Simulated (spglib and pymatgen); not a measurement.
YSiIr in Pnma

```cif
data_Ir4Si4Y4
_chemical_formula_sum 'Y4 Si4 Ir4'
_space_group_name_H-M_alt 'Pnma'
_space_group_IT_number 62
_space_group_name_Hall '-P 2ac 2n'
_cell_length_a 6.85233
_cell_length_b 4.22177
_cell_length_c 7.43634
_cell_angle_alpha 90.000
_cell_angle_beta 90.000
_cell_angle_gamma 90.000
loop_
_atom_site_label
_atom_site_type_symbol
_atom_site_symmetry_multiplicity
_atom_site_Wyckoff_symbol
_atom_site_fract_x
_atom_site_fract_y
_atom_site_fract_z
_atom_site_occupancy
Y1 Y 4 c 0.00173 0.25000 0.81258 1
Si1 Si 4 c 0.29993 0.25000 0.10907 1
Ir1 Ir 4 c 0.15623 0.25000 0.43346 1
```

Question: Do the factor-group analysis of the Γ-point phonons.

Answer: Point group mmm, 12 atoms in the primitive cell, 36 modes. Γ = 6Ag + 3B1g + 6B2g + 3B3g + 3Au + 6B1u + 3B2u + 6B3u. Acoustic: B1u + B2u + B3u. IR active: 5B1u + 2B2u + 5B3u. Raman active: 6Ag + 3B1g + 6B2g + 3B3g. Silent: 3Au. (Labels as in phonopy's character tables, standard setting.)

Coordinates from mp-1102268 of the Materials Project (computed, not measured). Analysis: spglib and pymatgen, 0.01 Å.
